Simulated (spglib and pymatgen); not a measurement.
```cif
data_Ge8Rh4Sm8
_chemical_formula_sum 'Sm8 Ge8 Rh4'
_space_group_name_H-M_alt 'C2/m'
_space_group_IT_number 12
_space_group_name_Hall '-C 2y'
_cell_length_a 10.68896
_cell_length_b 4.34496
_cell_length_c 10.53613
_cell_angle_alpha 90.000
_cell_angle_beta 117.545
_cell_angle_gamma 90.000
loop_
_atom_site_label
_atom_site_type_symbol
_atom_site_symmetry_multiplicity
_atom_site_Wyckoff_symbol
_atom_site_fract_x
_atom_site_fract_y
_atom_site_fract_z
_atom_site_occupancy
Sm1 Sm 4 i 0.01233 0.00000 0.33223 1
Sm2 Sm 4 i 0.19110 0.00000 0.11806 1
Ge1 Ge 4 i 0.35362 0.00000 0.44296 1
Ge2 Ge 4 i 0.48481 0.00000 0.11604 1
Rh1 Rh 4 i 0.26911 0.00000 0.65962 1
```

### Question
Decompose the zone-centre vibrations into irreducible representations and say which are IR or Raman active.

### Answer
Point group 2/m, 10 atoms in the primitive cell, 30 modes. Γ = 10Ag + 5Bg + 5Au + 10Bu. Acoustic: Au + 2Bu. IR active: 4Au + 8Bu. Raman active: 10Ag + 5Bg. Silent: none. (Labels as in phonopy's character tables, standard setting.)

Coordinates from mp-1206581 of the Materials Project (computed, not measured). Analysis: spglib and pymatgen, 0.01 Å.
